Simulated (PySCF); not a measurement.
Method: PySCF with TPSSh-D3(BJ)/def2-TZVP. All species are isolated molecules in the gas phase. One relaxed conformer stands for a flexible species; it need not be the lowest. Excitations are Tamm–Dancoff values on a coarser integration grid. The basis has no diffuse functions, so Rydberg states are missing or too high.

Reference species (SMILES): `C=[OH+]` (charge +1, multiplicity 1).

```
Property                   Result
----------------------  ---------
LUMO                    -10.59 eV
T1 excitation (TDA)       5.37 eV
S1 oscillator strength      0.001
```

After one change: the LUMO falls by 0.53 eV; the T1 excitation (TDA) falls by 4.10 eV; the S1 oscillator strength stays essentially unchanged.

Name the change that produced these shifts. The new species is one of these.
A) `[H]/[O+]=C\C=O` (O–C–C–O torsion 180°)
B) `[H]/[O+]=C\C`
C) `[H]/[O+]=C\S` (O–C–S–H torsion 0°)
D) `[H]/[O+]=C\O` (H–O–C–O torsion 0°)

A, `[H]/[O+]=C\C=O` (O–C–C–O torsion 180°)
